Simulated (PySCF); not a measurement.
Gas-phase reaction: (CH3)3SiH → CH3SiH + 2 CH3

Method: PySCF energies plus ideal-gas RRHO corrections (1 bar). † marks an energy on the PBE0/def2-TZVP geometry and frequencies; other levels use their own. MP2 freezes the core. Open shells (unrestricted): CH3 (multiplicity 2); the rest are closed-shell singlets. B3LYP is the form with VWN-RPA correlation. CH3SiH: computed as isolated molecules; such fragments, hydroxides, amides, oligomers or adducts are transient or little studied in the gas. MP2 isn't extrapolated to the basis-set limit; its ΔH°(298 K) is 652.7 kJ in def2-SVP and 675.3 kJ in def2-TZVPP. The harmonic model lacks anharmonicity and excited electronic states, which grow with temperature; levels with a mode under 35 cm⁻¹ are left out. Internal rotation in (CH3)3SiH, CH3SiH is treated as a harmonic vibration of one conformer, which makes the entropy rough.

ΔH° and ΔS° at 298 K: B3LYP/def2-TZVP† 606 kJ, 319 J/K; BLYP/def2-TZVP† 585 kJ, 319 J/K; M06-2X/def2-TZVP† 651 kJ, 319 J/K; MP2/def2-SVP† 653 kJ, 319 J/K; PBE/def2-SVP 652 kJ, 321 J/K.

With the heat capacities included, give log10 K (1 bar) at 600, 1000, 1600, 1800, 2500 K from B3LYP/def2-TZVP†, BLYP/def2-TZVP†, M06-2X/def2-TZVP†, MP2/def2-SVP†, PBE/def2-SVP.


| T (K) | B3LYP/def2-TZVP† | BLYP/def2-TZVP† | M06-2X/def2-TZVP† | MP2/def2-SVP† | PBE/def2-SVP |
|---|---|---|---|---|---|
| 600 | -36.0 | -34.2 | -39.9 | -40.1 | -39.9 |
| 1000 | -15.0 | -13.9 | -17.3 | -17.4 | -17.3 |
| 1600 | -3.4 | -2.7 | -4.8 | -4.9 | -4.8 |
| 1800 | -1.3 | -0.7 | -2.6 | -2.6 | -2.5 |
| 2500 | 3.3 | 3.8 | 2.4 | 2.4 | 2.5 |
